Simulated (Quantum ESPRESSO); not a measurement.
Field gradients of V$_{2}$O$_{5}$ from the PAW reconstruction of the field gradient on a scalar-relativistic PBE ground state (a modified build of Quantum ESPRESSO, JTH datasets), 22.5 Ha, k-mesh 6×2×4 through Γ:

```
V2O5
1.0
    3.63468     0.00000     0.00000
    0.00000    11.41933     0.00000
    0.00000     0.00000     6.32490
V O
4 10
Cartesian
  0.00000   1.70011   5.79373
  0.00000   9.71922   5.79373
  1.81734   4.00956   0.53117
  1.81734   7.40977   0.53117
  0.00000   0.00000   0.09563
  1.81734   5.70967   6.22927
  0.00000   1.59688   4.19379
  0.00000   9.82245   4.19379
  1.81734   4.11279   2.13111
  1.81734   7.30654   2.13111
  1.81734   2.07375   6.27025
  1.81734   9.34558   6.27025
  0.00000   3.63591   0.05465
  0.00000   7.78342   0.05465
```
The geometry is a computed Materials Project entry, not a measured one. It is V2O5 in Pmmn; whether this form has been observed was not checked. Stability against distortions was not tested. Forces on the atoms reach 0.91 eV/Å at this level. The run has no spin polarisation.

Vzz is the sum of three terms, each taken along its main axis: the smooth valence density, the ions (nucleus and frozen core) with the augmentation charges of all other spheres, and the all-electron minus smooth density in the atom's own sphere. The split hangs on the datasets.  Cores are frozen. Against all-electron runs on small test molecules, this scheme's |Vzz| missed by −2 to +6 % on O. V had no test against all-electron runs. Where η passes 0.9 the sign of Vzz means little.

```json
[
 {"site": "V (atoms 1, 2, 3, 4)", "smooth valence density": "0.174", "ions and other spheres": "-0.154", "own sphere": "?", "Vzz (a.u.)": "?"},
 {"site": "O1 (atoms 5, 6)", "smooth valence density": "0.349", "ions and other spheres": "-0.480", "own sphere": "?", "Vzz (a.u.)": "?"},
 {"site": "O3 (atoms 11, 12, 13, 14)", "smooth valence density": "0.562", "ions and other spheres": "-0.688", "own sphere": "?", "Vzz (a.u.)": "?"}
]
```

Task: Complete the blanks.

Result: 
- V (atoms 1, 2, 3, 4), own sphere: -0.192
- V (atoms 1, 2, 3, 4), Vzz (a.u.): -0.172
- O1 (atoms 5, 6), own sphere: -0.384
- O1 (atoms 5, 6), Vzz (a.u.): -0.515
- O3 (atoms 11, 12, 13, 14), own sphere: -0.367
- O3 (atoms 11, 12, 13, 14), Vzz (a.u.): -0.493
